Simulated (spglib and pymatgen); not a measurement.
BaH₄(BrO)₂: one structure

This cell was written in a non-standard basis with a shifted origin.

```xyz
18
Lattice="7.4580 3.7001 1.6741 -4.5708 -6.8278 3.1289 4.7497 -3.7142 -2.1982" Properties=species:S:1:pos:R:3 pbc="T T T"
Ba     5.2432    -4.2753     1.5330
Ba     1.1385    -6.0071     2.1081
Br     4.2830    -7.6593     2.1177
Br     5.9286    -0.8048     1.9813
Br     5.0239    -2.6498    -1.4691
Br     2.0987    -2.6231     1.5233
H      7.9139    -2.5134     0.4877
H      3.0386    -0.9412     0.0245
H      2.7551    -4.8795    -0.7013
H      8.1974     1.4248     1.2135
H      3.0153    -3.9952     4.0470
H      3.3664    -6.2872    -0.4059
H      8.5325    -3.9235     0.7556
H     -2.1508    -6.3589     2.8855
O      3.1381    -5.4301     0.0257
O      7.8636    -3.2829     1.1030
O      3.2436    -4.8524     3.6153
O     -1.4819    -6.9995     2.5380
```

Question: Reduce this cell to its standard setting and name the space group.

Answer: Monoclinic, point group 2/m, Pearson symbol mS36; the primitive cell holds 18 atoms. Sites, in one of the equivalent choices of origin:

Space group C2/c (No. 15); a = 10.579 Å, b = 7.268 Å, c = 8.492 Å, α = 90.00°, β = 113.62°, γ = 90.00°

```csv
atom,site,symmetry,x,y,z
Ba,4e,2,0.0000,0.1009,0.2500
H,8f,1,0.4102,0.1841,0.0453
H,8f,1,0.0714,0.6860,0.1280
Br,8f,1,0.2840,0.0271,0.6511
O,8f,1,0.4907,0.2608,0.0573
```

Coordinates from mp-696806 of the Materials Project (computed, not measured). Worked out with spglib and pymatgen to 0.01 Å.
